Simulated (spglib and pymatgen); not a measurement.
Space group I4/mmm (No. 139); a = 4.1697 Å, b = 4.1697 Å, c = 9.5792 Å, α = 90.00°, β = 90.00°, γ = 90.00°

```
atom  site  symmetry       x       y       z
----  ----  --------  ------  ------  ------
Dy      2a     4/mmm  0.0000  0.0000  0.0000
Si      4e       4mm  0.0000  0.0000  0.3704
Os      4d      -4m2  0.0000  0.5000  0.2500
```

Do the factor-group analysis of the Γ-point phonons.

Point group 4/mmm, 5 atoms in the primitive cell, 15 modes. Γ = A1g + B1g + 2Eg + 3A2u + 3Eu. Acoustic: A2u + Eu. IR active: 2A2u + 2Eu. Raman active: A1g + B1g + 2Eg. Silent: none. (Labels as in phonopy's character tables, standard setting.)

Structure: Materials Project mp-12088, relaxed with DFT. By spglib and pymatgen, symprec 0.01 Å.
